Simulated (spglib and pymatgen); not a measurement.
**KMnBr₃: a form to analyse**

This cell was written in a non-standard basis with a shifted origin.

```
CELL_PARAMETERS angstrom
      0.00000     4.06262    15.20535
      0.00000     0.00000    15.20535
      9.33160     4.06262    15.20535
ATOMIC_POSITIONS crystal
  Br 0.82554 0.91327 0.27276
  Br 0.67487 0.50590 0.42343
  Br 0.48328 0.91327 0.11502
  Br 0.87074 0.11058 0.72756
  Br 0.17487 0.80284 0.92343
  Br 0.93808 0.19816 0.16022
  Br 0.98328 0.39547 0.61502
  Br 0.43808 0.11058 0.66022
  Br 0.13395 0.80284 0.46435
  Br 0.37074 0.19816 0.22756
  Br 0.32554 0.39547 0.77276
  Br 0.63395 0.50590 0.96435
  K  0.58710 0.72770 0.51120
  K  0.22172 0.58104 0.37658
  K  0.72172 0.72770 0.87658
  K  0.08710 0.58104 0.01120
  Mn 0.31986 0.95767 0.77844
  Mn 0.48896 0.35107 0.10934
  Mn 0.81986 0.35107 0.27844
  Mn 0.98896 0.95767 0.60934
```

Problem. Determine the space group and list the independent atoms.

Solution. Orthorhombic, point group mmm, Pearson symbol oP20; the primitive cell holds 20 atoms. Sites, in one of the equivalent choices of origin:

Space group Pnma (No. 62); a = 9.3316 Å, b = 4.0626 Å, c = 15.2053 Å, α = 90.00°, β = 90.00°, γ = 90.00°

| atom | site | symmetry | x | y | z |
|---|---|---|---|---|---|
| K | 4c | .m. | 0.0673 | 0.7500 | 0.3233 |
| Mn | 4c | .m. | 0.1654 | 0.2500 | 0.0533 |
| Br | 4c | .m. | 0.2837 | 0.2500 | 0.2062 |
| Br | 4c | .m. | 0.1711 | 0.2500 | 0.4911 |
| Br | 4c | .m. | 0.0205 | 0.2500 | 0.8985 |

Structure: Materials Project mp-29636, relaxed with DFT. (spglib and pymatgen; tolerance 0.01 Å.)
